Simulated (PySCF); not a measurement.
All values below come from ωB97X-D3(BJ)/def2-TZVP // PBE0-D3(BJ)/def2-TZVP in PySCF. Isolated molecules, 0 K electronic values unless said otherwise. One relaxed conformer stands for a flexible species; it need not be the lowest. Excitations are Tamm–Dancoff values on a coarser integration grid. The basis has no diffuse functions, so Rydberg states are missing or too high.

Reference species (SMILES): `C=C=CC=C` (neutral, multiplicity 1).

The S1–T1 gap (TDA) comes out as 2.16 eV and the S1 excitation (TDA) comes out as 5.70 eV.

Changed species: `BC=C=C` (X = boryl; the reference has X = vinyl).

Question: Predict the effect on the S1–T1 gap (TDA) and S1 excitation (TDA).

Answer: the S1–T1 gap (TDA) falls by 1.54 eV, to 0.62 eV; the S1 excitation (TDA) drops by 1.02 eV, to 4.68 eV.
